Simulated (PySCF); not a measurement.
Gas-phase reaction: 2 SiH + Si2H6 = 4 SiH2

Method: PySCF energies plus ideal-gas RRHO corrections (1 bar). † marks an energy on the PBE0/def2-TZVP geometry and frequencies. MP2 and CCSD(T) freeze the core. Open shells (unrestricted): SiH (multiplicity 2, electronic degeneracy 4); the rest are closed-shell singlets. Spin-orbit splitting is ignored; it lowers the true energy and changes the entropy of SiH. B3LYP is the form with VWN-RPA correlation. MP2 isn't extrapolated to the basis-set limit; its ΔH°(298 K) is 287.3 kJ in def2-SVP and 281.3 kJ in def2-TZVPP. CCSD(T) isn't extrapolated to the basis-set limit; its ΔH°(298 K) is 252.4 kJ in def2-SVP and 256.0 kJ in def2-TZVPP. The harmonic model lacks anharmonicity and excited electronic states, which grow with temperature; levels with a mode under 35 cm⁻¹ are left out. Internal rotation in Si2H6 is treated as a harmonic vibration of one conformer, which makes the entropy rough. Warning, large T1 diagnostic: SiH (CCSD(T)/def2-TZVPP†).

ΔH° and ΔS° at 298 K: B3LYP/def2-TZVP† 252 kJ, 159 J/K; CCSD(T)/def2-SVP† 252 kJ, 159 J/K; CCSD(T)/def2-TZVPP† 256 kJ, 159 J/K; HF/def2-TZVP† 316 kJ, 159 J/K; M06-2X/def2-TZVP† 249 kJ, 159 J/K; MP2/def2-SVP† 287 kJ, 159 J/K.

With the heat capacities included, give log10 K (1 bar) at 500, 800, 1400, 1800, 2500 K from B3LYP/def2-TZVP†, CCSD(T)/def2-SVP†, CCSD(T)/def2-TZVPP†, HF/def2-TZVP†, M06-2X/def2-TZVP†, MP2/def2-SVP†.


| T (K) | B3LYP/def2-TZVP† | CCSD(T)/def2-SVP† | CCSD(T)/def2-TZVPP† | HF/def2-TZVP† | M06-2X/def2-TZVP† | MP2/def2-SVP† |
|---|---|---|---|---|---|---|
| 500 | -18.1 | -18.1 | -18.5 | -24.7 | -17.8 | -21.7 |
| 800 | -8.3 | -8.3 | -8.6 | -12.5 | -8.1 | -10.6 |
| 1400 | -1.6 | -1.6 | -1.7 | -3.9 | -1.4 | -2.9 |
| 1800 | 0.4 | 0.3 | 0.2 | -1.5 | 0.4 | -0.7 |
| 2500 | 2.1 | 2.1 | 2.0 | 0.8 | 2.2 | 1.4 |
